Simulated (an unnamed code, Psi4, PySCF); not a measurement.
CF3I, triplet, at the geometry of the source list (a higher spin typed on purpose: for a closed-shell molecule this is an excited state) (all electrons, no relativity). Base run: BHANDHLYP/STO-3G in PySCF.

Here is a job for PySCF.
```python
from pyscf import gto, scf, dft

mol = gto.Mole()
mol.atom = '''
    F    -0.627000    1.209400   -0.234200
    C    -0.153100   -0.002500   -0.006600
    F    -0.659100   -0.440200    1.132400
    F    -0.562700   -0.798900   -0.977500
    I     2.001800    0.032300    0.086000
'''
mol.basis = 'sto-3g'
mol.charge = 0
mol.spin = 2
mol.verbose = 4
mol.build()

mf = dft.UKS(mol)
mf.xc = 'bhandhlyp'
mf.kernel()
```

The same geometry, method and basis name were run in the unnamed code and Psi4 and PySCF, at each program's defaults and at the settings that a row names. The base is PySCF at its defaults. Differences at the defaults can come from grids, fitting, cores and function types together. The rows with settings made alike still differ; the cause (another SCF solution, basis table, core potential or functional code) wasn't traced.

| code and settings | ΔE vs base (mEh) | basis functions | E (Eh) | SCF cycles | dipole (D) |
|---|---|---|---|---|---|
| PySCF, defaults (exact integrals, its default grid, spherical functions) | 0.000 | 47 | -7185.51636 | 11 | 0.82 |
| unnamed code, defaults (factorised integrals, its default grid, spherical functions) | -22.060 | 47 | -7185.53842 | - | - |
| PySCF, fine grid | 0.004 | 47 | -7185.51636 | 11 | 0.82 |
| Psi4, exact integrals, spherical functions, fine grid | 0.021 | 47 | -7185.51634 | 12 | 0.82 |
| unnamed code, high accuracy | -22.068 | 47 | -7185.53843 | - | - |

Open shells are given as the SCF converged; they aren't shown to be the lowest states, and a large step between rows can be another state.
